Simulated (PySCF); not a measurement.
Computed shifts of a molecule C2H2BFO2, KT2/pcSseg-1 (PySCF), GIAO, gas phase, equivalent atoms averaged, in ppm (number of nuclei): ¹³C: 215.2 (1), 85.8 (1). ¹⁹F: -121.7 (1). ¹H: 4.78 (2). References: ¹⁷O against H2O (σ = 330.4 ppm); ¹³C against TMS (σ = 185.1 ppm); ¹¹B against BF3 (σ = 89.8 ppm); ¹⁹F against CFCl3 (σ = 127.1 ppm); ¹H against TMS (σ = 31.47 ppm), references at their B3LYP-D3(BJ)/def2-TZVP geometries, non-relativistic. Geometry optimised at B3LYP-D3(BJ)/def2-SVP. Other conformers were not sampled.

Q: Which structure fits?
A) OB1OC=C1F
B) O=C1COB1F
C) O=C1CB(F)O1
D) O=C1OCB1F

A: B, O=C1COB1F
